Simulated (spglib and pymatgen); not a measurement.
LiFeP in P4/nmm

Space group P4/nmm, origin choice 1 (No. 129); a = b = 3.6669 Å, c = 5.8293 Å, α = β = γ = 90.00°

```
atom  site  symmetry       x       y       z
----  ----  --------  ------  ------  ------
Li      2c       4mm  0.5000  0.0000  0.3455
Fe      2a      -4m2  0.0000  0.0000  0.0000
P       2c       4mm  0.0000  0.5000  0.2042
```

### Question
What layers does a cut along (100) meet, and what is the surface unit cell?

### Answer
Surface mesh 3.667 Å × 5.829 Å, angle 90.0°, area 21.38 Å². The stacking repeats (up to a lateral shift) every 3.667 Å. Layers (atoms within 0.1 Å grouped), per mesh:

| layer | height (Å) | atoms | gap to next (Å) |
|---|---|---|---|
| 1 | 0.00 | Fe Li P | 1.83 |
| 2 | 1.83 | Fe Li P | 1.83 |

Structure: Materials Project mp-20049, relaxed with DFT. Analysis: spglib and pymatgen, 0.01 Å.
